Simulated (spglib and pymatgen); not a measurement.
```cif
data_Cd8S32Yb16
_chemical_formula_sum 'Yb16 Cd8 S32'
_space_group_name_H-M_alt 'Fd-3m :1'
_space_group_IT_number 227
_space_group_name_Hall 'F 4d 2 3 -1d'
_cell_length_a 11.34750
_cell_length_b 11.34750
_cell_length_c 11.34750
_cell_angle_alpha 90.000
_cell_angle_beta 90.000
_cell_angle_gamma 90.000
loop_
_atom_site_label
_atom_site_type_symbol
_atom_site_symmetry_multiplicity
_atom_site_Wyckoff_symbol
_atom_site_fract_x
_atom_site_fract_y
_atom_site_fract_z
_atom_site_occupancy
Yb1 Yb 16 d 0.62500 0.62500 0.62500 1
Cd1 Cd 8 a 0.00000 0.00000 0.00000 1
S1 S 32 e 0.37988 0.37988 0.37988 1
```

Task: List the strongest reflections for Cu Kα radiation (λ = 1.54184 Å).

Result: Simulated powder pattern, Cu Kα, λ = 1.54184 Å (kinematic, ideal powder, no thermal factors, no anomalous dispersion; the 30 strongest lines at most, above 1 %, up to 2θ = 90°):

| 2θ (°) | d (Å) | I/Imax (%) | hkl |
|---|---|---|---|
| 13.52 | 6.551 | 22 | (111) |
| 22.16 | 4.012 | 16 | (220) |
| 26.04 | 3.421 | 100 | (311) |
| 27.22 | 3.276 | 20 | (222) |
| 31.54 | 2.837 | 32 | (400) |
| 34.45 | 2.603 | 5.3 | (331) |
| 38.88 | 2.316 | 7.1 | (422) |
| 41.34 | 2.184 | 43 | (511)+(333) |
| 45.20 | 2.006 | 62 | (440) |
| 47.40 | 1.918 | 6.5 | (531) |
| 50.89 | 1.794 | 3.1 | (620) |
| 52.91 | 1.730 | 15 | (533) |
| 53.57 | 1.711 | 12 | (622) |
| 56.16 | 1.638 | 8.2 | (444) |
| 58.05 | 1.589 | 3.7 | (551)+(711) |
| 61.11 | 1.516 | 3.7 | (642) |
| 62.91 | 1.477 | 25 | (731)+(553) |
| 65.84 | 1.418 | 9.9 | (800) |
| 70.41 | 1.337 | 1.8 | (822)+(660) |
| 72.08 | 1.310 | 14 | (751)+(555) |
| 72.64 | 1.302 | 5.0 | (662) |
| 74.84 | 1.269 | 11 | (840) |
| 76.48 | 1.246 | 2.3 | (753)+(911) |
| 80.79 | 1.190 | 9.5 | (931) |
| 83.46 | 1.158 | 21 | (844) |
| 85.06 | 1.140 | 1.7 | (933)+(755) |
| 87.71 | 1.113 | 2.0 | (862)+(10 2 0) |
| 89.30 | 1.097 | 11 | (951)+(773) |
| 89.83 | 1.092 | 4.0 | (10 2 2)+(666) |

The structure is the DFT-relaxed one (GGA, GGA+U or r2SCAN) of Materials Project entry mp-2959. Worked out with spglib and pymatgen to 0.01 Å.
